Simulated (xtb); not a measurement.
Al(F)2(NMe2) (C2H6AlF2N), SMILES C[N](C)[Al]([F])[F]. All values are semi-empirical tight-binding results from xtb (GFN2-xTB unless named), good for trends rather than for accurate numbers. The structure is a stationary point at GFN2-xTB. The structure was generated by enumeration; whether it is a known compound was not checked. One conformer was computed; it need not be the lowest.

Optimised geometry:

```xyz
12

Al     0.0000     0.0000    -0.8027
F      0.0000    -1.4164    -1.6376
F      0.0000     1.4164    -1.6376
N      0.0000     0.0000     0.9773
C      0.0000    -1.2157     1.7692
C      0.0000     1.2157     1.7692
H     -0.8881    -1.2646     2.4085
H      0.8881    -1.2646     2.4085
H      0.0000    -2.0772     1.1029
H      0.8881     1.2646     2.4085
H     -0.8881     1.2646     2.4085
H      0.0000     2.0772     1.1029
```
Charge 0, spin multiplicity 1.

For metal compounds this method's bond lengths and energies can be far off.

```json
{
  "point_group_as_xtb_finds_it": "C2v",
  "orbital_gap": "2.54 eV",
  "zero_point_energy": "53.2 kcal/mol",
  "G − E(el) at 298.15 K (modified RRHO)": "32.9 kcal/mol"
}
```

Computed atomic charges and the Wiberg bond orders between heavy atoms:
charges (e) Al1 0.50, F2 -0.25, F3 -0.25, N4 -0.21, C5 -0.04, C6 -0.04, H7 0.04, H8 0.04, H9 0.06, H10 0.04, H11 0.04, H12 0.06. Bond orders Al1–F2 1.23, Al1–F3 1.23, Al1–N4 1.24, N4–C5 1.01, N4–C6 1.01.
